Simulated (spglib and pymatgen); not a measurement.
Simulated powder pattern, Cu Kα, λ = 1.54184 Å (kinematic, ideal powder, no thermal factors, no anomalous dispersion; the 14 strongest lines at most, above 1 %, up to 2θ = 90°):

```tsv
2θ (°)	I/Imax (%)
19.41	5.2
22.27	15
28.44	4.1
34.67	100
35.73	4.5
39.41	18
40.66	32
46.84	4.1
57.91	22
58.86	11
68.43	13
70.15	25
73.15	11
88.03	3.5
```

Q: Pick the candidate that matches the pattern.
A) ZrO2, Pnma (No. 62), a = 10.3739 Å, b = 3.4749 Å, c = 3.7929 Å, α = β = γ = 90.00°
B) MgZr3, Pm-3m (No. 221), a = b = c = 4.4806 Å, α = β = γ = 90.00°
C) LiMg3, Pmm2 (No. 25), a = 3.1699 Å, b = 5.0499 Å, c = 5.4097 Å, α = β = γ = 90.00°
D) MgZr3, I4/mmm (No. 139), a = b = 4.4378 Å, c = 9.1455 Å, α = β = γ = 90.00°

A: D, MgZr3, I4/mmm (No. 139), a = b = 4.4378 Å, c = 9.1455 Å, α = β = γ = 90.00°

Other candidates: ZrO2, DFT-relaxed, Materials Project mp-755759; LiMg3, DFT-relaxed, Materials Project mp-1016222; MgZr3, DFT-relaxed, Materials Project mp-1094768.

Structure: Materials Project mp-1094472, relaxed with DFT. Analysis: spglib and pymatgen, 0.01 Å.
